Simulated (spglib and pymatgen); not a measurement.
**Li5AuO4 in Fddd**

Space group Fddd, origin choice 1 (No. 70); a = 5.861 Å, b = 7.297 Å, c = 18.816 Å, α = β = γ = 90.00°

| atom | site | symmetry | x | y | z |
|---|---|---|---|---|---|
| Li | 8a | 222 | 0.0000 | 0.0000 | 0.0000 |
| Li | 16g | ..2 | 0.0000 | 0.0000 | 0.3540 |
| Li | 16g | ..2 | 0.0000 | 0.0000 | 0.1406 |
| Au | 8b | 222 | 0.5000 | 0.5000 | 0.5000 |
| O | 32h | 1 | 0.2521 | 0.0023 | 0.0739 |

### Question
Do the factor-group analysis of the Γ-point phonons.

### Answer
Point group mmm, 20 atoms in the primitive cell, 60 modes. Γ = 5Ag + 7B1g + 9B2g + 9B3g + 5Au + 7B1u + 9B2u + 9B3u. Acoustic: B1u + B2u + B3u. IR active: 6B1u + 8B2u + 8B3u. Raman active: 5Ag + 7B1g + 9B2g + 9B3g. Silent: 5Au. (Labels as in phonopy's character tables, standard setting.)

Structure: Materials Project mp-757242, relaxed with DFT. Analysis: spglib and pymatgen, 0.01 Å.
